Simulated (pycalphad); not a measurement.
An equivalent pycalphad script:

```python
from pycalphad import Database, equilibrium, calculate, variables as v
import numpy as np
db = Database('COST507.tdb')
comps = ['ZN', 'CU', 'VA']
phases = ['BCC_B2', 'CUZN_GAMMA', 'FCC_A1', 'HCP_A3', 'HCP_ZN', 'LIQUID']
eq = equilibrium(db, comps, phases, {v.X('CU'): 0.0042, v.T: np.arange(850, 299, -20), v.P: 101325, v.N: 1}, output=['HM', 'SM'])
```

All values are pycalphad results on the COST 507 light-alloy database (1999) (1 atm), not direct measurements. The data set is of 1999 and partly superseded. Amounts are mole fractions of atoms. Kinetics are ignored, which matters at the lower temperatures.

Results at three of the temperatures:

```
T = 670.00 K, P = 101325 Pa, N = 1 mol of atoms
G = -32609 J/mol, H = 10064 J/mol, S = 63.69 J/(mol K)  (SER reference)
chemical potentials (J/mol): Zn -32418, Cu -77775
phase             fraction      x(Zn)      x(Cu)
HCP_ZN              1.0000     0.9958     0.0042
```

```
T = 450.00 K, P = 101325 Pa, N = 1 mol of atoms
G = -19758 J/mol, H = 3899 J/mol, S = 52.57 J/(mol K)  (SER reference)
chemical potentials (J/mol): Zn -19611, Cu -54659
phase             fraction      x(Zn)      x(Cu)
HCP_ZN              1.0000     0.9958     0.0042
```

```
T = 430.00 K, P = 101325 Pa, N = 1 mol of atoms
G = -18719 J/mol, H = 3365 J/mol, S = 51.36 J/(mol K)  (SER reference)
chemical potentials (J/mol): Zn -18576, Cu -52680
phase             fraction      x(Zn)      x(Cu)
HCP_ZN              1.0000     0.9958     0.0042
```

Changes of the phase set, refined by bisection:

```tsv
T (K)	phases above	phases below
693.2	liquid	hcp (Zn) + liquid
693.2	hcp (Zn) + liquid	hcp (Zn)
427.0	hcp (Zn)	hcp + hcp (Zn)
```

HCP_ZN is hcp (Zn). In Cu-Zn the hcp model also describes the ε phase near CuZn₄.
